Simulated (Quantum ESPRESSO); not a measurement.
# A self-consistent single point of a (100) slab of PbS (cut from a parent of space group no. 225; 4 atoms in the cell) with Quantum ESPRESSO

Method: PBEsol, GBRV 1.5 ultrasoft (PBESOL) pseudopotentials (plane waves; Quantum ESPRESSO 7.5).

The input file:

```fortran
&control
 calculation = 'scf'
 outdir = './work'
 pseudo_dir = './'
 tprnfor = .true.
 tstress = .true.
/
&system
 ibrav = 6
 celldm(1) = 7.8975679865
 celldm(3) = 4.057029397640
 nat = 4
 ntyp = 2
 ecutwfc = 40
 ecutrho = 200
 occupations = 'smearing'
 smearing = 'fd'
 degauss = 0.00147
/
&electrons
 conv_thr = 1.0d-9
 mixing_beta = 0.3
 mixing_mode = 'local-TF'
/
ATOMIC_SPECIES
Pb   207.2000  pb_pbesol_v1.uspp.F.UPF
S     32.0600  s_pbesol_v1.4.uspp.F.UPF
ATOMIC_POSITIONS crystal
Pb    0.0000000000    0.0000000000    0.5871470000
Pb   -0.5000000000    0.5000000000    0.4128530000
S     0.0000000000    0.0000000000    0.4128530000
S    -0.5000000000    0.5000000000    0.5871470000
K_POINTS automatic
4 4 1  0 0 0
```

Output (repeated stretches shortened):

```
     G-vector sticks info
     --------------------
     sticks:   dense  smooth     PW     G-vecs:    dense   smooth      PW
     Sum         989     793    241                95517    68329   11031

     bravais-lattice index     =            6
     lattice parameter (alat)  =       7.8976  a.u.
     unit-cell volume          =    1998.4269 (a.u.)^3
     number of atoms/cell      =            4
     number of atomic types    =            2
     number of electrons       =        40.00
     number of Kohn-Sham states=           24
     kinetic-energy cutoff     =      40.0000  Ry
     charge density cutoff     =     200.0000  Ry
     scf convergence threshold =      1.0E-09
     mixing beta               =       0.3000
     number of iterations used =            8  local-TF  mixing
     Exchange-correlation= SLA  PW   PSX  PSC
                           (   1   4  10   8   0   0   0)

     crystal axes: (cart. coord. in units of alat)
               a(1) = (   1.000000   0.000000   0.000000 )
               a(2) = (   0.000000   1.000000   0.000000 )
               a(3) = (   0.000000   0.000000   4.057029 )

     reciprocal axes: (cart. coord. in units 2 pi/alat)
               b(1) = (  1.000000  0.000000  0.000000 )
               b(2) = (  0.000000  1.000000  0.000000 )
               b(3) = (  0.000000  0.000000  0.246486 )

     ./pb_pbesol_v1.uspp.F.UPF
     Pseudo is Ultrasoft + core correction, Zval = 14.0
     Using radial grid of  899 points,  6 beta functions with:
     Q(r) pseudized with  6 coefficients,  rinner =    1.000   1.000   1.000
                                                       1.000   1.000

     ./s_pbesol_v1.4.uspp.F.UPF
     Pseudo is Ultrasoft + core correction, Zval =  6.0
     Using radial grid of  907 points,  6 beta functions with:
     Q(r) pseudized with  8 coefficients,  rinner =    1.300   1.300   1.300
                                                       1.300   1.300

     atomic species   valence    mass     pseudopotential
     Pb               14.00   207.20000     Pb( 1.00)
     S                 6.00    32.06000     S ( 1.00)

     16 Sym. Ops., with inversion, found ( 8 have fractional translation)

   Cartesian axes

     site n.     atom                  positions (alat units)
         1        Pb     tau(   1) = (   0.0000000   0.0000000   2.3820726  )
         2        Pb     tau(   2) = (  -0.5000000   0.5000000   1.6749568  )
         3        S      tau(   3) = (   0.0000000   0.0000000   1.6749568  )
         4        S      tau(   4) = (  -0.5000000   0.5000000   2.3820726  )

     number of k points=     6  Fermi-Dirac smearing, width (Ry)=  0.0015
                       cart. coord. in units 2pi/alat
        k(    1) = (   0.0000000   0.0000000   0.0000000), wk =   0.1250000
        k(    2) = (   0.0000000   0.2500000   0.0000000), wk =   0.5000000
        k(    3) = (   0.0000000  -0.5000000   0.0000000), wk =   0.2500000
        k(    4) = (   0.2500000   0.2500000   0.0000000), wk =   0.5000000
        k(    5) = (   0.2500000  -0.5000000   0.0000000), wk =   0.5000000
        k(    6) = (  -0.5000000  -0.5000000   0.0000000), wk =   0.1250000

     Dense  grid:    95517 G-vectors     FFT dimensions: (  36,  36, 150)

     Smooth grid:    68329 G-vectors     FFT dimensions: (  32,  32, 135)

     Initial potential from superposition of free atoms

     starting charge      39.9957, renormalised to      40.0000

     negative rho (up, down):  3.106E-02 0.000E+00

     Self-consistent Calculation

     iteration #  1     ecut=    40.00 Ry     beta= 0.30
     Davidson diagonalization with overlap
     ethr =  1.00E-02,  avg # of iterations =  2.0

     Threshold (ethr) on eigenvalues was too large:
     Diagonalizing with lowered threshold

     Davidson diagonalization with overlap
     ethr =  8.29E-04,  avg # of iterations =  1.2

     negative rho (up, down):  2.867E-02 0.000E+00

     total energy              =    -375.95296625 Ry
     estimated scf accuracy    <       0.32260529 Ry

     iteration #  2     ecut=    40.00 Ry     beta= 0.30
     Davidson diagonalization with overlap
     ethr =  8.07E-04,  avg # of iterations =  1.0

     negative rho (up, down):  2.576E-02 0.000E+00

     total energy              =    -375.88204159 Ry
     estimated scf accuracy    <       0.17900939 Ry

     iteration #  3     ecut=    40.00 Ry     beta= 0.30
     Davidson diagonalization with overlap
     ethr =  4.48E-04,  avg # of iterations =  3.0

     negative rho (up, down):  2.698E-02 0.000E+00

     total energy              =    -375.91116080 Ry
     estimated scf accuracy    <       0.01426141 Ry

   [... 11 blocks of this kind left out ...]

     iteration # 15     ecut=    40.00 Ry     beta= 0.30
     Davidson diagonalization with overlap
     ethr =  5.67E-11,  avg # of iterations =  2.7

     negative rho (up, down):  3.099E-02 0.000E+00

     total energy              =    -375.91067502 Ry
     estimated scf accuracy    <          7.8E-09 Ry

     iteration # 16     ecut=    40.00 Ry     beta= 0.30
     Davidson diagonalization with overlap
     ethr =  1.94E-11,  avg # of iterations =  2.7

     negative rho (up, down):  3.100E-02 0.000E+00

     End of self-consistent calculation

          k = 0.0000 0.0000 0.0000 (  8473 PWs)   bands (ev):

   -16.5515 -16.4739 -16.4438 -16.4438 -16.4319 -16.4184 -16.4120 -16.4120
   -16.3896 -16.3761 -12.6412 -11.6974  -6.7491  -6.0459  -3.2969  -2.5475
    -2.5475  -1.8544  -1.8544  -0.8866   1.8297   3.5917   4.2328   4.8160

          k = 0.0000 0.2500 0.0000 (  8498 PWs)   bands (ev):

   -16.5220 -16.4681 -16.4476 -16.4408 -16.4256 -16.4218 -16.4097 -16.3986
   -16.3965 -16.3906 -12.3140 -11.5414  -7.6168  -7.0108  -2.9252  -2.0532
    -1.7613  -1.4505  -0.8826  -0.8824   1.7066   2.8407   3.6536   3.7182

   [... 4 blocks of this kind left out ...]

     the Fermi energy is     0.7656 ev

!    total energy              =    -375.91067502 Ry
     estimated scf accuracy    <          5.1E-10 Ry
     smearing contrib. (-TS)   =      -0.00000000 Ry
     internal energy E=F+TS    =    -375.91067502 Ry

     The total energy is F=E-TS. E is the sum of the following terms:
     one-electron contribution =    -877.02355621 Ry
     hartree contribution      =     452.72063010 Ry
     xc contribution           =    -142.63246754 Ry
     ewald contribution        =     191.02471863 Ry

     convergence has been achieved in  16 iterations

     negative rho (up, down):  3.100E-02 0.000E+00

     Forces acting on atoms (cartesian axes, Ry/au):

     atom    1 type  1   force =     0.00000000    0.00000000   -0.02775580
     atom    2 type  1   force =     0.00000000    0.00000000    0.02775580
     atom    3 type  2   force =     0.00000000    0.00000000    0.02985453
     atom    4 type  2   force =     0.00000000    0.00000000   -0.02985453

     Total force =     0.057649     Total SCF correction =     0.000048

     negative rho (up, down):  3.100E-02 0.000E+00
          total   stress  (Ry/bohr**3)                   (kbar)     P=      -12.59
  -0.00004758   0.00000000   0.00000000           -7.00        0.00        0.00
   0.00000000  -0.00004758   0.00000000            0.00       -7.00        0.00
   0.00000000   0.00000000  -0.00016149            0.00        0.00      -23.76

   JOB DONE.
```

The run converged in 16 iterations.

The starting cell has typed, rounded lattice constants, without a prior relaxation at this level. The slab is cut from that crystal, and its faces are unrelaxed. Its lattice was rescaled by up to half a per cent. Spin polarisation is off, though cut faces can carry moments; a gap of a slab can lie between surface states.

Cost on one core of a shared machine: roughly 2 min.
